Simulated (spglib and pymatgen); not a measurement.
Space group P-6m2 (No. 187); a = 3.611 Å, b = 3.611 Å, c = 5.799 Å, α = 90.00°, β = 90.00°, γ = 120.00°

```json
[
 {"atom": "Y", "site": "1a", "symmetry": "-6m2", "x": "0.0000", "y": "0.0000", "z": "0.0000"},
 {"atom": "Ho", "site": "1d", "symmetry": "-6m2", "x": "0.3333", "y": "0.6667", "z": "0.5000"}
]
```

Q: Compute the powder pattern for Cu Kα radiation (λ = 1.54184 Å).

A: Simulated powder pattern, Cu Kα, λ = 1.54184 Å (kinematic, ideal powder, no thermal factors, no anomalous dispersion; the 30 strongest lines at most, above 1 %, up to 2θ = 90°):

| 2θ (°) | d (Å) | I/Imax (%) | hkl |
|---|---|---|---|
| 15.28 | 5.799 | 10 | (0001) |
| 28.54 | 3.127 | 28 | (1 0 -1 0) |
| 30.84 | 2.900 | 25 | (0002) |
| 32.53 | 2.753 | 100 | (1 0 -1 1) |
| 42.52 | 2.126 | 20 | (1 0 -1 2) |
| 50.55 | 1.806 | 19 | (1 1 -2 0) |
| 53.13 | 1.724 | 2.9 | (1 1 -2 1) |
| 55.92 | 1.644 | 22 | (1 0 -1 3) |
| 59.08 | 1.564 | 3.7 | (2 0 -2 0) |
| 60.40 | 1.533 | 22 | (1 1 -2 2) |
| 61.41 | 1.510 | 16 | (2 0 -2 1) |
| 64.25 | 1.450 | 3.0 | (0004) |
| 68.13 | 1.376 | 4.9 | (2 0 -2 2) |
| 71.50 | 1.319 | 1.2 | (1 1 -2 3) |
| 71.76 | 1.315 | 4.2 | (1 0 -1 4) |
| 78.71 | 1.216 | 8.0 | (2 0 -2 3) |
| 81.42 | 1.182 | 3.0 | (2 1 -3 0) |
| 83.46 | 1.158 | 14 | (2 1 -3 1) |
| 85.99 | 1.130 | 8.4 | (1 1 -2 4) |
| 89.55 | 1.095 | 5.0 | (2 1 -3 2) |

Structure: Materials Project mp-1215900, relaxed with DFT. Analysis: spglib and pymatgen, 0.01 Å.
